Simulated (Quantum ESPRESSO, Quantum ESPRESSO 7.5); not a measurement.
# Complex bands of LiZnBr3 (cubic perovskite type) under compression and tension

Wanted: energy, gap and decay constants of LiZnBr3 (cubic perovskite type) over a range of lattice constants.

Main program and level: Quantum ESPRESSO 7.5; plane-wave DFT, PBE, GBRV ultrasoft pseudopotentials.

The structure was built from a prototype and need not be the compound's stable phase.

### 1. Set-up

It takes space group Pm-3m (No. 221, cubic). Conventional cell: a = 4.845 Å, b = 4.845 Å, c = 4.845 Å, α = 90.00°, β = 90.00°, γ = 90.00°. Nearest to Li lie 12 Br at 3.43 Å. Br has 2 Zn at 2.42 Å nearest. Nearest to Zn lie 6 Br at 2.42 Å. Farther neighbours and most contacts between anions are not listed.

### 2. SCF with pw.x, a = 4.845 Å

pwcond needs a cell whose third axis lies along the current and stands perpendicular to the other two.

Input file a0.scf.in:

```
&control
  prefix = 'a0.scf'
  outdir = './out'
  pseudo_dir = './pseudo'
  calculation = 'scf'
  tprnfor = .true.
/
&system
  ibrav = 0
  nat = 5
  ntyp = 3
  ecutwfc = 40
  ecutrho = 200
  occupations = 'fixed'
  nbnd = 26
/
&electrons
  conv_thr = 1e-09
  mixing_beta = 0.6
  electron_maxstep = 120
/
ATOMIC_SPECIES
  Li  6.9400  li_pbe_v1.4.uspp.F.UPF
  Br  79.9040  br_pbe_v1.4.uspp.F.UPF
  Zn  65.3800  zn_pbe_v1.uspp.F.UPF
CELL_PARAMETERS angstrom
  4.84500000000000 0.00000000000000 0.00000000000000
  0.00000000000000 4.84500000000000 0.00000000000000
  0.00000000000000 0.00000000000000 4.84500000000000
ATOMIC_POSITIONS crystal
  Li  0.000000000000 0.000000000000 0.000000000000
  Br  0.500000000000 0.500000000000 0.000000000000
  Zn  0.500000000000 0.500000000000 0.500000000000
  Br  0.500000000000 0.000000000000 0.500000000000
  Br  0.000000000000 0.500000000000 0.500000000000
K_POINTS automatic
  6 6 6 0 0 0
```

The run is started by

```console
> OMP_NUM_THREADS=1 mpirun -n 4 pw.x -nk 4 -in a0.scf.in > a0.scf.out
```

What it wrote:

```text
Program PWSCF v.7.5 starts
[citation notice left out]

     Parallel version (MPI & OpenMP), running on       4 processor cores
     Number of MPI processes:                 4
     Threads/MPI process:                     1

     MPI processes distributed on     1 nodes
[...]
Current dimensions of program PWSCF are:
     Max number of different atomic species (ntypx) = 10
     Max number of k-points (npk) =  40000
     Max angular momentum in pseudopotentials (lmaxx) =  4
     Message from routine setup:
     using ibrav=0 with symmetry is DISCOURAGED, use correct ibrav instead

     K-points division:     npool     =       4
     Subspace diagonalization in iterative solution of the eigenvalue problem:
     a serial algorithm will be used

     G-vector sticks info
     --------------------
     sticks:   dense  smooth     PW     G-vecs:    dense   smooth      PW
     Sum        1329    1069    325                36449    26145    4337

     Using Slab Decomposition

     bravais-lattice index     =            0
     lattice parameter (alat)  =       9.1557  a.u.
     unit-cell volume          =     767.4992 (a.u.)^3
     number of atoms/cell      =            5
     number of atomic types    =            3
     number of electrons       =        44.00
     number of Kohn-Sham states=           26
     kinetic-energy cutoff     =      40.0000  Ry
     charge density cutoff     =     200.0000  Ry
     scf convergence threshold =      1.0E-09
     mixing beta               =       0.6000
     number of iterations used =            8  plain     mixing
     Exchange-correlation= SLA  PW   PBE  PBE
                           (   1   4   3   4   0   0   0)

     celldm(1)=   9.155723  celldm(2)=   0.000000  celldm(3)=   0.000000
     celldm(4)=   0.000000  celldm(5)=   0.000000  celldm(6)=   0.000000

     crystal axes: (cart. coord. in units of alat)
               a(1) = (   1.000000   0.000000   0.000000 )
               a(2) = (   0.000000   1.000000   0.000000 )
               a(3) = (   0.000000   0.000000   1.000000 )

     reciprocal axes: (cart. coord. in units 2 pi/alat)
               b(1) = (  1.000000  0.000000  0.000000 )
               b(2) = (  0.000000  1.000000  0.000000 )
               b(3) = (  0.000000  0.000000  1.000000 )

     PseudoPot. # 1 for Li read from file:
     ./pseudo/li_pbe_v1.4.uspp.F.UPF
     Pseudo is Ultrasoft, Zval =  3.0
     Generated by new atomic code, or converted to UPF format
     Using radial grid of  751 points,  5 beta functions with:
                l(1) =   0
                l(2) =   0
                l(3) =   0
                l(4) =   1
                l(5) =   1
     Q(r) pseudized with 10 coefficients,  rinner =    1.150   1.150   1.150

     PseudoPot. # 2 for Br read from file:
     ./pseudo/br_pbe_v1.4.uspp.F.UPF
     Pseudo is Ultrasoft + core correction, Zval =  7.0
     Generated by new atomic code, or converted to UPF format
     Using radial grid of  879 points,  6 beta functions with:
                l(1) =   0
                l(2) =   0
                l(3) =   1
                l(4) =   1
                l(5) =   2
                l(6) =   2
     Q(r) pseudized with  8 coefficients,  rinner =    1.100   1.100   1.100
                                                       1.100   1.100

     PseudoPot. # 3 for Zn read from file:
     ./pseudo/zn_pbe_v1.uspp.F.UPF
     Pseudo is Ultrasoft, Zval = 20.0
     Generated by new atomic code, or converted to UPF format
     Using radial grid of  943 points,  6 beta functions with:
                l(1) =   0
                l(2) =   0
                l(3) =   1
                l(4) =   1
                l(5) =   2
                l(6) =   2
     Q(r) pseudized with  8 coefficients,  rinner =    1.100   1.100   1.100
                                                       1.100   1.100

     atomic species   valence    mass     pseudopotential
     Li                3.00     6.94000     Li( 1.00)
     Br                7.00    79.90400     Br( 1.00)
     Zn               20.00    65.38000     Zn( 1.00)

     48 Sym. Ops., with inversion, found

   Cartesian axes

     site n.     atom                  positions (alat units)
         1        Li     tau(   1) = (   0.0000000   0.0000000   0.0000000  )
         2        Br     tau(   2) = (   0.5000000   0.5000000   0.0000000  )
         3        Zn     tau(   3) = (   0.5000000   0.5000000   0.5000000  )
         4        Br     tau(   4) = (   0.5000000   0.0000000   0.5000000  )
         5        Br     tau(   5) = (   0.0000000   0.5000000   0.5000000  )

     number of k points=    20
                       cart. coord. in units 2pi/alat
        k(    1) = (   0.0000000   0.0000000   0.0000000), wk =   0.0092593
        k(    2) = (   0.0000000   0.0000000   0.1666667), wk =   0.0555556
        k(    3) = (   0.0000000   0.0000000   0.3333333), wk =   0.0555556
        k(    4) = (   0.0000000   0.0000000  -0.5000000), wk =   0.0277778
        k(    5) = (   0.0000000   0.1666667   0.1666667), wk =   0.1111111
        k(    6) = (   0.0000000   0.1666667   0.3333333), wk =   0.2222222
        k(    7) = (   0.0000000   0.1666667  -0.5000000), wk =   0.1111111
        k(    8) = (   0.0000000   0.3333333   0.3333333), wk =   0.1111111
        k(    9) = (   0.0000000   0.3333333  -0.5000000), wk =   0.1111111
        k(   10) = (   0.0000000  -0.5000000  -0.5000000), wk =   0.0277778
[...]
k(   20) = (  -0.5000000  -0.5000000  -0.5000000), wk =   0.0092593

     Dense  grid:    36449 G-vectors     FFT dimensions: (  45,  45,  45)

     Smooth grid:    26145 G-vectors     FFT dimensions: (  40,  40,  40)

     Estimated max dynamical RAM per process >      65.95 MB

     Estimated total dynamical RAM >     237.10 MB

     Initial potential from superposition of free atoms

     starting charge      43.5491, renormalised to      44.0000
     Starting wfcs are   30 randomized atomic wfcs

     total cpu time spent up to now is        1.0 secs

     per-process dynamical memory:    56.5 Mb

     Self-consistent Calculation

     iteration #  1     ecut=    40.00 Ry     beta= 0.60
     Davidson diagonalization with overlap
     ethr =  1.00E-02,  avg # of iterations =  2.9

     total cpu time spent up to now is        1.8 secs

     total energy              =    -616.44280456 Ry
     estimated scf accuracy    <       0.72072983 Ry

     iteration #  2     ecut=    40.00 Ry     beta= 0.60
[...]
total energy              =    -616.69943978 Ry
     estimated scf accuracy    <       0.60166104 Ry

     iteration #  3     ecut=    40.00 Ry     beta= 0.60
[...]
total energy              =    -616.80176011 Ry
     estimated scf accuracy    <       0.00600833 Ry

     iteration #  4     ecut=    40.00 Ry     beta= 0.60
[...]
total energy              =    -616.80437177 Ry
     estimated scf accuracy    <       0.00183814 Ry

     iteration #  5     ecut=    40.00 Ry     beta= 0.60
[...]
total energy              =    -616.80490852 Ry
     estimated scf accuracy    <       0.00012523 Ry

     iteration #  6     ecut=    40.00 Ry     beta= 0.60
[...]
total energy              =    -616.80493915 Ry
     estimated scf accuracy    <       0.00000219 Ry

     iteration #  7     ecut=    40.00 Ry     beta= 0.60
[...]
total energy              =    -616.80494043 Ry
     estimated scf accuracy    <       0.00000020 Ry

     iteration #  8     ecut=    40.00 Ry     beta= 0.60
[...]
total energy              =    -616.80494049 Ry
     estimated scf accuracy    <       0.00000002 Ry

     iteration #  9     ecut=    40.00 Ry     beta= 0.60
[...]
total energy              =    -616.80494049 Ry
     estimated scf accuracy    <       0.00000003 Ry

     iteration # 10     ecut=    40.00 Ry     beta= 0.60
[...]
End of self-consistent calculation

          k = 0.0000 0.0000 0.0000 (  3239 PWs)   bands (ev):

  -120.4387 -74.6245 -74.6245 -74.6245 -42.2915 -10.5372  -9.0256  -9.0256
    -1.4877  -1.4877  -1.4877  -1.2352  -1.2352   0.0311   0.0311   0.0311
     3.4847   3.4847   3.4847   3.8924   3.8924   3.8924   5.2785   7.9077
    11.6018  12.1224

          k = 0.0000 0.0000 0.1667 (  3259 PWs)   bands (ev):

  -120.4387 -74.6245 -74.6245 -74.6245 -42.2915 -10.4570  -9.1053  -9.0215
    -1.5912  -1.5094  -1.5094  -1.4874  -1.2348   0.1253   0.1253   0.3937
     3.3149   3.3767   3.3924   3.3924   3.8206   3.8206   6.0135   8.3920
    11.3099  11.9935

          k = 0.0000 0.0000 0.3333 (  3258 PWs)   bands (ev):

  -120.4387 -74.6245 -74.6245 -74.6245 -42.2914 -10.2537  -9.3092  -9.0134
    -2.0485  -1.5486  -1.5486  -1.4869  -1.2339   0.3318   0.3318   0.9497
     2.4797   3.0994   3.0994   3.1764   3.7800   3.7800   7.4856   9.3862
    10.6342  11.6937

          k = 0.0000 0.0000-0.5000 (  3250 PWs)   bands (ev):

  -120.4387 -74.6245 -74.6245 -74.6245 -42.2914 -10.1040  -9.4600  -9.0092
    -2.2229  -1.5666  -1.5666  -1.4866  -1.2335   0.4488   0.4488   1.3262
     1.9827   2.9220   2.9220   3.0829   3.7823   3.7823   8.7732   9.8213
    10.0074  11.5502

          k = 0.0000 0.1667 0.1667 (  3261 PWs)   bands (ev):

  -120.4387 -74.6245 -74.6245 -74.6245 -42.2915 -10.3777  -9.1331  -9.0622
    -1.6501  -1.5466  -1.5114  -1.5063  -1.4659  -0.0373   0.2209   0.9512
     2.7009   3.2493   3.3541   3.5329   3.6980   4.0150   6.4547   8.7845
    11.4668  11.5586

          k = 0.0000 0.1667 0.3333 (  3284 PWs)   bands (ev):

  -120.4387 -74.6245 -74.6245 -74.6245 -42.2914 -10.1758  -9.3071  -9.0702
    -2.0452  -1.5883  -1.5480  -1.5211  -1.5076  -0.0064   0.4316   1.6102
     2.1108   2.8876   3.1190   3.6039   3.6155   3.9777   7.7347   9.6924
    10.7587  11.4838

[...]
highest occupied, lowest unoccupied level (ev):     4.7555    5.2785

!    total energy              =    -616.80494050 Ry
     estimated scf accuracy    <          6.6E-11 Ry

     The total energy is the sum of the following terms:
     one-electron contribution =    -572.45620666 Ry
     hartree contribution      =     298.40108434 Ry
     xc contribution           =    -124.41513523 Ry
     ewald contribution        =    -218.33468295 Ry

     convergence has been achieved in  10 iterations

     Forces acting on atoms (cartesian axes, Ry/au):

     atom    1 type  1   force =     0.00000000    0.00000000    0.00000000
     atom    2 type  2   force =     0.00000000    0.00000000    0.00000000
     atom    3 type  3   force =     0.00000000    0.00000000    0.00000000
     atom    4 type  2   force =     0.00000000    0.00000000    0.00000000
     atom    5 type  2   force =     0.00000000    0.00000000    0.00000000

     Total force =     0.000000     Total SCF correction =     0.000000

[...]
=------------------------------------------------------------------------------=
   JOB DONE.
=------------------------------------------------------------------------------=
```

Elapsed: 11 s, on 4 MPI ranks of Arm Neoverse V1, shared host; peak memory 0.39 GiB.

Read from the output:

```
free energy                          : -8392.0587 eV
valence top, on the run's zero       : 4.756 eV
conduction bottom, on the run's zero : 5.279 eV
gap by band count                    : 0.5230 eV
```

(Part 1 of 4 ends here.)

[Logs are printed without paths, hosts, clocks, repeated set-up lines and the standing remarks that a program may print on its own settings, such as how far it seeks lower states.]

[Hosts, paths, dates, database ids (printed as entryN), source tags and the programs' standing remarks are cut or masked in the printed files.]

[Maps of the electrostatic potential energy from the unnamed code leave out the sawtooth potential of an applied field or a dipole correction, so their vacuum need not be flat; planar profiles and work functions include it.]
